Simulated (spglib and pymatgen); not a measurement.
## Ba(DySe2)2 in Pnma

Space group Pnma (No. 62); a = 12.816 Å, b = 4.198 Å, c = 15.154 Å, α = β = γ = 90.00°

| atom | site | symmetry | x | y | z |
|---|---|---|---|---|---|
| Ba | 4c | .m. | 0.2415 | 0.7500 | 0.3363 |
| Dy | 4c | .m. | 0.0652 | 0.7500 | 0.1089 |
| Dy | 4c | .m. | 0.4213 | 0.2500 | 0.1003 |
| Se | 4c | .m. | 0.2071 | 0.2500 | 0.1625 |
| Se | 4c | .m. | 0.1252 | 0.2500 | 0.4757 |
| Se | 4c | .m. | 0.0234 | 0.2500 | 0.7168 |
| Se | 4c | .m. | 0.4162 | 0.2500 | 0.4238 |

### Question
Decompose the zone-centre vibrations into irreducible representations and say which are IR or Raman active.

### Answer
Point group mmm, 28 atoms in the primitive cell, 84 modes. Γ = 14Ag + 7B1g + 14B2g + 7B3g + 7Au + 14B1u + 7B2u + 14B3u. Acoustic: B1u + B2u + B3u. IR active: 13B1u + 6B2u + 13B3u. Raman active: 14Ag + 7B1g + 14B2g + 7B3g. Silent: 7Au. (Labels as in phonopy's character tables, standard setting.)

Structure: Materials Project mp-1193797, relaxed with DFT. Analysis: spglib and pymatgen, 0.01 Å.
